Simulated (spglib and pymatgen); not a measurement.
Space group Pnna (No. 52); a = 8.084 Å, b = 10.412 Å, c = 10.603 Å, α = β = γ = 90.00°

```json
[
 {"atom": "Tl", "site": "4d", "symmetry": "2..", "x": "0.6783", "y": "0.2500", "z": "0.2500"},
 {"atom": "Tl", "site": "4c", "symmetry": "..2", "x": "0.2500", "y": "0.0000", "z": "0.1772"},
 {"atom": "Br", "site": "8e", "symmetry": "1", "x": "0.3526", "y": "0.1935", "z": "0.0434"},
 {"atom": "Br", "site": "8e", "symmetry": "1", "x": "0.4948", "y": "0.0463", "z": "0.6790"}
]
```

Task: Expand the sites to the full conventional cell.

Result: 24 atoms, in fractional coordinates:

```json
[
 {"atom": "Tl", "x": "0.1783", "y": "0.2500", "z": "0.7500"},
 {"atom": "Tl", "x": "0.3217", "y": "0.7500", "z": "0.7500"},
 {"atom": "Tl", "x": "0.6783", "y": "0.2500", "z": "0.2500"},
 {"atom": "Tl", "x": "0.8217", "y": "0.7500", "z": "0.2500"},
 {"atom": "Tl", "x": "0.2500", "y": "0.0000", "z": "0.1772"},
 {"atom": "Tl", "x": "0.2500", "y": "0.5000", "z": "0.3228"},
 {"atom": "Tl", "x": "0.7500", "y": "0.0000", "z": "0.8228"},
 {"atom": "Tl", "x": "0.7500", "y": "0.5000", "z": "0.6772"},
 {"atom": "Br", "x": "0.1474", "y": "0.6935", "z": "0.4566"},
 {"atom": "Br", "x": "0.1474", "y": "0.8065", "z": "0.0434"},
 {"atom": "Br", "x": "0.3526", "y": "0.1935", "z": "0.0434"},
 {"atom": "Br", "x": "0.3526", "y": "0.3065", "z": "0.4566"},
 {"atom": "Br", "x": "0.6474", "y": "0.6935", "z": "0.5434"},
 {"atom": "Br", "x": "0.6474", "y": "0.8065", "z": "0.9566"},
 {"atom": "Br", "x": "0.8526", "y": "0.1935", "z": "0.9566"},
 {"atom": "Br", "x": "0.8526", "y": "0.3065", "z": "0.5434"},
 {"atom": "Br", "x": "0.0052", "y": "0.5463", "z": "0.8210"},
 {"atom": "Br", "x": "0.0052", "y": "0.9537", "z": "0.6790"},
 {"atom": "Br", "x": "0.4948", "y": "0.0463", "z": "0.6790"},
 {"atom": "Br", "x": "0.4948", "y": "0.4537", "z": "0.8210"},
 {"atom": "Br", "x": "0.5052", "y": "0.5463", "z": "0.1790"},
 {"atom": "Br", "x": "0.5052", "y": "0.9537", "z": "0.3210"},
 {"atom": "Br", "x": "0.9948", "y": "0.0463", "z": "0.3210"},
 {"atom": "Br", "x": "0.9948", "y": "0.4537", "z": "0.1790"}
]
```

Coordinates from mp-27398 of the Materials Project (computed, not measured). Analysis: spglib and pymatgen, 0.01 Å.
